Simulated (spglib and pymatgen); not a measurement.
LaNi2AsN: one structure

```yaml
crystal:
  lattice:
    - [1.84993, -5.68923, 0.00000]
    - [1.84993, 5.68923, 0.00000]
    - [0.00000, 0.00000, 6.91543]
  atoms:
    - { symbol: La, position: [0.53821, 0.46179, 0.25000] }
    - { symbol: La, position: [0.46179, 0.53821, 0.75000] }
    - { symbol: Ni, position: [0.83107, 0.16893, 0.44687] }
    - { symbol: Ni, position: [0.16893, 0.83107, 0.55313] }
    - { symbol: Ni, position: [0.16893, 0.83107, 0.94687] }
    - { symbol: Ni, position: [0.83107, 0.16893, 0.05313] }
    - { symbol: As, position: [0.26820, 0.73180, 0.25000] }
    - { symbol: As, position: [0.73180, 0.26820, 0.75000] }
    - { symbol: N, position: [0.00000, 0.00000, 0.50000] }
    - { symbol: N, position: [0.00000, 0.00000, 0.00000] }
```

Task: Reduce this cell to its standard setting and name the space group.

Result: Orthorhombic, point group mmm, Pearson symbol oS20; the primitive cell holds 10 atoms. Sites, in one of the equivalent choices of origin:

Space group Cmcm (No. 63); a = 3.6999 Å, b = 11.3785 Å, c = 6.9154 Å, α = β = γ = 90.00°

```json
[
 {"atom": "La", "site": "4c", "symmetry": "m2m", "x": "0.0000", "y": "0.5382", "z": "0.2500"},
 {"atom": "Ni", "site": "8f", "symmetry": "m..", "x": "0.0000", "y": "0.1689", "z": "0.5531"},
 {"atom": "As", "site": "4c", "symmetry": "m2m", "x": "0.0000", "y": "0.2682", "z": "0.2500"},
 {"atom": "N", "site": "4a", "symmetry": "2/m..", "x": "0.0000", "y": "0.0000", "z": "0.0000"}
]
```

Structure: Materials Project mp-1078408, relaxed with DFT. Worked out with spglib and pymatgen to 0.01 Å.
